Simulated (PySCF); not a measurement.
Gas-phase reaction: Al(CH3)F2 ⇌ AlCH3 + F2

Computed with PySCF and rigid-rotor harmonic-oscillator thermochemistry at 1 bar. † marks an energy on the PBE0/def2-TZVP geometry and frequencies; other levels use their own. MP2 freezes the core. All species are closed-shell singlets. Methyl groups turn as free rotors in Al(CH3)F2. Al(CH3)F2, AlCH3: computed as isolated molecules; such fragments, hydroxides, amides, oligomers or adducts are transient or little studied in the gas. MP2 isn't extrapolated to the basis-set limit; its ΔH°(298 K) is 1039.2 kJ in def2-SVP and 1064.2 kJ in def2-TZVPP. The harmonic model lacks anharmonicity and excited electronic states, which grow with temperature; levels with a mode under 35 cm⁻¹ are left out.

```csv
level,"ΔE electronic, kJ","ΔH°(298 K), kJ","ΔS°(298 K), J/K","ΔG°(2000 K), kJ"
MP2/def2-TZVPP†,1073,1064,132,806
PBE/def2-SVP,961,951,132,692
PBE0/def2-TZVP,1010,1001,132,743
r2SCAN/def2-TZVP†,1035,1027,132,769
LDA/def2-TZVP†,1016,1007,132,749
ωB97M-V/def2-TZVP†,1018,1009,132,751
```
ΔH° is lowest at PBE/def2-SVP and highest at MP2/def2-TZVPP†. No reference value is set beside these.
